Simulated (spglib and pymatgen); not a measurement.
**La2(B2Rh3)3 structure problem**

Consider the following.

```
CELL_PARAMETERS angstrom
      5.65733     0.00000     0.00000
     -2.82866     4.89939     0.00000
      0.00000     0.00000     8.51674
ATOMIC_POSITIONS crystal
  La 0.00000 0.00000 0.71358
  La 0.00000 0.00000 0.28642
  B  0.66667 0.33333 0.00000
  B  0.33333 0.66667 0.00000
  B  0.66667 0.33333 0.66602
  B  0.33333 0.66667 0.33398
  B  0.33333 0.66667 0.66602
  B  0.66667 0.33333 0.33398
  Rh 0.50000 0.50000 0.83689
  Rh 0.50000 0.50000 0.16311
  Rh 0.00000 0.50000 0.83689
  Rh 0.00000 0.50000 0.16311
  Rh 0.50000 0.00000 0.83689
  Rh 0.50000 0.00000 0.16311
  Rh 0.50000 0.50000 0.50000
  Rh 0.00000 0.50000 0.50000
  Rh 0.50000 0.00000 0.50000
```

Problem. Find the space group, the conventional cell and the occupied Wyckoff positions.

Solution. Hexagonal, point group 6/mmm, Pearson symbol hP17; the primitive cell holds 17 atoms. Sites, in one of the equivalent choices of origin:

Space group P6/mmm (No. 191); a = 5.657 Å, b = 5.657 Å, c = 8.517 Å, α = 90.00°, β = 90.00°, γ = 120.00°

```csv
atom,site,symmetry,x,y,z
La,2e,6mm,0.0000,0.0000,0.2864
B,2c,-6m2,0.3333,0.6667,0.0000
B,4h,3m.,0.3333,0.6667,0.3340
Rh,6i,2mm,0.5000,0.5000,0.1631
Rh,3g,mmm,0.5000,0.5000,0.5000
```

Structure: Materials Project mp-1223329, relaxed with DFT. Worked out with spglib and pymatgen to 0.01 Å.
